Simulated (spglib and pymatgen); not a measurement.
Here is the system:

```cif
data_EuNa4Si2Te6
_chemical_formula_sum 'Na4 Eu1 Si2 Te6'
_space_group_name_H-M_alt 'P 1'
_space_group_IT_number 1
_cell_length_a 7.72061
_cell_length_b 7.72061
_cell_length_c 8.51669
_cell_angle_alpha 98.734
_cell_angle_beta 98.734
_cell_angle_gamma 119.898
loop_
_space_group_symop_operation_xyz
  'x, y, z'
loop_
_atom_site_label
_atom_site_type_symbol
_atom_site_fract_x
_atom_site_fract_y
_atom_site_fract_z
_atom_site_occupancy
Na1 Na 0.33196 0.66804 0.00000 1
Na2 Na 0.66818 0.33182 0.00000 1
Na3 Na 0.99989 0.00011 0.00000 1
Na4 Na 0.16650 0.83350 0.50000 1
Eu1 Eu 0.83350 0.16650 0.50000 1
Si1 Si 0.54745 0.54753 0.64571 1
Si2 Si 0.45247 0.45255 0.35429 1
Te1 Te 0.26695 0.26753 0.74166 1
Te2 Te 0.73247 0.73305 0.25834 1
Te3 Te 0.58109 0.89379 0.74352 1
Te4 Te 0.10621 0.41891 0.25648 1
Te5 Te 0.89300 0.57966 0.74384 1
Te6 Te 0.42034 0.10700 0.25616 1
```

Q: What is the symmetry of this crystal? Give space group, standard cell and sites.

A: Monoclinic, point group 2, Pearson symbol mS26; the primitive cell holds 13 atoms. Sites, in one of the equivalent choices of origin:

Space group C2 (No. 5); a = 7.732 Å, b = 13.366 Å, c = 8.517 Å, α = γ = 90.00°, β = 107.65°

```
atom  site  symmetry       x       y       z
----  ----  --------  ------  ------  ------
Na      2a         2  0.0000  0.6680  0.0000
Na      2a         2  0.0000  0.3318  0.0000
Na      2a         2  0.0000  0.0001  0.0000
Na      2b         2  0.5000  0.3335  0.5000
Eu      2b         2  0.5000  0.6665  0.5000
Si      4c         1  0.4525  0.0000  0.3543
Te      4c         1  0.2328  0.5003  0.2583
Te      4c         1  0.2626  0.1563  0.2565
Te      4c         1  0.2363  0.3433  0.7438
```

The structure is the DFT-relaxed one (GGA, GGA+U or r2SCAN) of Materials Project entry mp-1221196. By spglib and pymatgen, symprec 0.01 Å.
